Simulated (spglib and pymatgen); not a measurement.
# Er4Ga12Pt in Im-3m

Space group Im-3m (No. 229); a = 8.501 Å, b = 8.501 Å, c = 8.501 Å, α = 90.00°, β = 90.00°, γ = 90.00°

| atom | site | symmetry | x | y | z |
|---|---|---|---|---|---|
| Er | 8c | .-3m | 0.2500 | 0.2500 | 0.2500 |
| Ga | 12e | 4m.m | 0.0000 | 0.0000 | 0.2980 |
| Ga | 12d | -4m.2 | 0.0000 | 0.2500 | 0.5000 |
| Pt | 2a | m-3m | 0.0000 | 0.0000 | 0.0000 |

Problem. What layers does a cut along (211) meet, and what is the surface unit cell?

Solution. Surface mesh 7.362 Å × 12.022 Å, angle 90.0°, area 88.51 Å². The stacking repeats (up to a lateral shift) every 3.470 Å. Layers (atoms within 0.1 Å grouped), per mesh:

```csv
layer,height (Å),atoms,gap to next (Å)
1,0.00,Er2 Ga2 Pt,0.87
2,0.87,Ga2,0.17
3,1.03,Ga2,0.37
4,1.40,Ga,0.33
5,1.74,Er2,0.33
6,2.07,Ga,0.37
7,2.44,Ga2,0.17
8,2.60,Ga2,0.87
```

The structure is the DFT-relaxed one (GGA, GGA+U or r2SCAN) of Materials Project entry mp-1212821. (spglib and pymatgen; tolerance 0.01 Å.)
